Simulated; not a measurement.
A run for the program: R-PBE0/def2-TZVPPD on F2H4Sb2 (a complex), monomers drawn apart or pushed together. Elements past Kr take the def2 small-core potentials; no spin–orbit coupling. Files ending in .json are basis or fitting sets from the Basis Set Exchange.

Input for the program:
```yaml
crystal:
  periodic: [false, false, false]
  atoms:
    - {symbol: F, position_ang: [1.00386528, -0.02922006, 0.91280718]}
    - {symbol: Sb, position_ang: [-0.70696686, -0.00928003, -0.04773142]}
    - {symbol: H, position_ang: [-1.14835051, -1.59500467, 0.44086700]}
    - {symbol: H, position_ang: [0.03980739, -0.65677668, -1.46812291]}
    - {symbol: F, position_ang: [-0.71464904, 0.07141339, 3.95504695]}
    - {symbol: Sb, position_ang: [0.96167936, -0.29318930, 4.90739861]}
    - {symbol: H, position_ang: [1.08170828, -1.91046940, 4.34339881]}
    - {symbol: H, position_ang: [0.09451564, -0.84503574, 6.29950348]}
basis:
  gaussian:
    orbitals: def2-TZVPPD.json
hamiltonian:
  xc: {name: PBE0}
scf: {lower_state_search: off}
```

Output:

```
WARN dft: RAYON_NUM_THREADS=1 ignored (pool sized by the plan → 1); use --threads N
Functional definition: PBE0
these checks for a lower state are left out or cut short: stability, starts, cluster_reference, orbital_swaps, neighbouring_geometries, increment
integrals: 0.21 GiB planned
1596 factors; their error is unknown
mean field: 1.69 GiB planned
mean field evaluation 1: about -18567.5589 eV, gradient 5.2e1 eV
mean field evaluation 2: about -18551.3482 eV, gradient 1.2e2 eV
mean field evaluation 4: about -18571.8366 eV, gradient 3.7e0 eV
mean field evaluation 8: about -18572.1992 eV, gradient 2.0e-1 eV
mean field evaluation 16: about -18572.1993 eV, gradient 2.7e-5 eV
mean field -18572.19925627 eV, -682.5157339791 hartree, gradient 1.0e-6 eV, S^2 0.000000; 0 other end points of the search recorded, 0 dependent functions left out
reference -18572.19929941 eV, -682.5157355643 hartree; 34, 34 occupied and 226, 226 virtual orbitals, 1596 factors
Total energy: -18572.19929941 eV, -682.5157355643 hartree
Checks for a lower state left out: stability, starts, cluster_reference, orbital_swaps, neighbouring_geometries, increment
```

The calculation finished and met its thresholds.

Cost: very roughly 6 core-seconds.
